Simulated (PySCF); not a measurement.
Gas-phase reaction: SiH₂ + 2 HCl + 2 F ⇌ SiCl₂F₂ + 4 H

Method: PySCF energies plus ideal-gas RRHO corrections (1 bar). † marks an energy on the PBE0/def2-TZVP geometry and frequencies; other levels use their own. MP2 freezes the core. 6-31G* has spherical d functions here. Open shells (unrestricted): F (multiplicity 2, electronic degeneracy 6), H (multiplicity 2); the rest are closed-shell singlets. Spin-orbit splitting is ignored; it lowers the true energy and changes the entropy of F. B3LYP is the form with VWN-RPA correlation. MP2 isn't extrapolated to the basis-set limit; its ΔH°(298 K) is -539.3 kJ in def2-SVP and -603.4 kJ in def2-TZVPP. The harmonic model lacks anharmonicity and excited electronic states, which grow with temperature; levels with a mode under 35 cm⁻¹ are left out.

```json
[
 {"level": "B3LYP/def2-TZVP†", "ΔE electronic, kJ": "-410", "ΔH°(298 K), kJ": "-448", "ΔS°(298 K), J/K": "-120", "ΔG°(1200 K), kJ": "-332"},
 {"level": "HF/6-31G*", "ΔE electronic, kJ": "-372", "ΔH°(298 K), kJ": "-413", "ΔS°(298 K), J/K": "-123", "ΔG°(1200 K), kJ": "-294"},
 {"level": "HF/def2-TZVP†", "ΔE electronic, kJ": "-389", "ΔH°(298 K), kJ": "-427", "ΔS°(298 K), J/K": "-120", "ΔG°(1200 K), kJ": "-311"},
 {"level": "MP2/def2-SVP†", "ΔE electronic, kJ": "-501", "ΔH°(298 K), kJ": "-539", "ΔS°(298 K), J/K": "-120", "ΔG°(1200 K), kJ": "-423"},
 {"level": "MP2/def2-TZVPP†", "ΔE electronic, kJ": "-566", "ΔH°(298 K), kJ": "-603", "ΔS°(298 K), J/K": "-120", "ΔG°(1200 K), kJ": "-487"},
 {"level": "PBE/def2-TZVP†", "ΔE electronic, kJ": "-500", "ΔH°(298 K), kJ": "-538", "ΔS°(298 K), J/K": "-120", "ΔG°(1200 K), kJ": "-422"},
 {"level": "PBE0/def2-QZVP†", "ΔE electronic, kJ": "-469", "ΔH°(298 K), kJ": "-506", "ΔS°(298 K), J/K": "-120", "ΔG°(1200 K), kJ": "-390"},
 {"level": "r2SCAN/def2-TZVP†", "ΔE electronic, kJ": "-501", "ΔH°(298 K), kJ": "-539", "ΔS°(298 K), J/K": "-120", "ΔG°(1200 K), kJ": "-423"}
]
```
ΔH° is lowest at MP2/def2-TZVPP† and highest at HF/6-31G*. No reference value is set beside these.
